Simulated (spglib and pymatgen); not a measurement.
Film: CdSnAs2, I-42d (No. 122), a = b = 6.1461 Å, c = 12.0423 Å, α = β = γ = 90.00°.

Substrate: TiO2, P4₂/mnm (No. 136), a = b = 4.5998 Å, c = 2.9592 Å, α = β = γ = 90.00°; face (001).

Task: How well do low-index faces of CdSnAs2 match TiO2 (001)? Give a small common cell within about 3 % in length and 1 % in angle.

Result: One answer among several that fit: lattice matching after Zur and McGill, cells up to 250 Å², about 3 % in length and 1 % in angle, strain as put on the film; geometry alone, chemistry at the interface ignored.

```tsv
film face	film meshes	substrate meshes	area (Å²)	side 1 (Å)	side 2 (Å)	angle (°)	strain 1 (%)	strain 2 (%)
(001)	5	9	190.4	13.80	13.80	90.0	+0.4	+0.4
(100)	none	–	–	–	–	–	–	–
(110)	none	–	–	–	–	–	–	–
(101)	none	–	–	–	–	–	–	–
```

TiO2: Coordinates from mp-2657 of the Materials Project (computed, not measured).

Coordinates from mp-3829 of the Materials Project (computed, not measured). (spglib and pymatgen; tolerance 0.01 Å.)
